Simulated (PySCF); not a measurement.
Gas-phase reaction: 2 GaH₃ + N₂ → 2 GaNH₂ + 2 H

Method: PySCF energies plus ideal-gas RRHO corrections (1 bar). † marks an energy on the PBE0/def2-TZVP geometry and frequencies; other levels use their own. MP2 and CCSD(T) freeze the core. Open shells (unrestricted): H (multiplicity 2); the rest are closed-shell singlets. B3LYP is the form with VWN-RPA correlation. Ga: all electrons, no relativistic terms. GaH₃, GaNH₂: computed as isolated molecules; such fragments, hydroxides, amides, oligomers or adducts are transient or little studied in the gas. MP2 isn't extrapolated to the basis-set limit; its ΔH°(298 K) is 379.0 kJ in def2-SVP and 347.0 kJ in def2-TZVPP. CCSD(T) isn't extrapolated to the basis-set limit; its ΔH°(298 K) is 391.0 kJ in def2-SVP and 371.6 kJ in def2-TZVPP. The harmonic model lacks anharmonicity and excited electronic states, which grow with temperature; levels with a mode under 35 cm⁻¹ are left out.

ΔH° and ΔS° at 298 K: B3LYP/def2-TZVP† 331 kJ, 104 J/K; BLYP/def2-TZVP† 318 kJ, 104 J/K; CCSD(T)/def2-SVP† 391 kJ, 104 J/K; HF/def2-TZVP† 322 kJ, 104 J/K; MP2/def2-SVP† 379 kJ, 104 J/K; PBE/def2-SVP 308 kJ, 104 J/K.

**Question.** With the heat capacities included, give log10 K (1 bar) at 800, 1000, 1200, 1800, 2500 K from B3LYP/def2-TZVP†, BLYP/def2-TZVP†, CCSD(T)/def2-SVP†, HF/def2-TZVP†, MP2/def2-SVP†, PBE/def2-SVP.

**Answer.** 
```tsv
T (K)	B3LYP/def2-TZVP†	BLYP/def2-TZVP†	CCSD(T)/def2-SVP†	HF/def2-TZVP†	MP2/def2-SVP†	PBE/def2-SVP
800	-15.8	-14.9	-19.7	-15.2	-18.9	-14.2
1000	-11.4	-10.7	-14.5	-10.9	-13.9	-10.1
1200	-8.4	-7.8	-11.0	-8.0	-10.5	-7.4
1800	-3.5	-3.1	-5.2	-3.2	-4.8	-2.8
2500	-0.7	-0.4	-1.9	-0.5	-1.7	-0.2
```
